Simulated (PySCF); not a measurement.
Positional isomers: quinoline fluoro+boryl. Gas-phase values, no solvent. One relaxed conformer stands for each flexible species; it need not be the lowest. Strings in code marks are SMILES.

Computed with PBE-D3(BJ)/def2-TZVP // B3LYP-D3(BJ)/def2-SVP run with PySCF 2.14.0. Excitations are Tamm–Dancoff values on a coarser integration grid. The basis has no diffuse functions, so Rydberg states are missing or too high.

```csv
species,HOMO–LUMO gap (eV),T1 excitation (TDA) (eV)
`n1cccc2c1ccc(c2B)F`,2.76,2.63
`Bc1cc(F)c2ccccc2n1`,2.56,2.35
`Bc1cc(F)c2cccnc2c1`,2.76,2.48
`c1c(cc2c(c1F)nccc2)B`,2.75,2.47
`n1cccc2c1c(B)cc(c2)F`,2.63,2.57
`Fc1cc2c(c(B)c1)cccn2`,2.69,2.58
`Fc1cc(c2ccccc2n1)B`,2.54,2.35
`c1c(B)c2cccnc2c(F)c1`,2.91,2.64
```
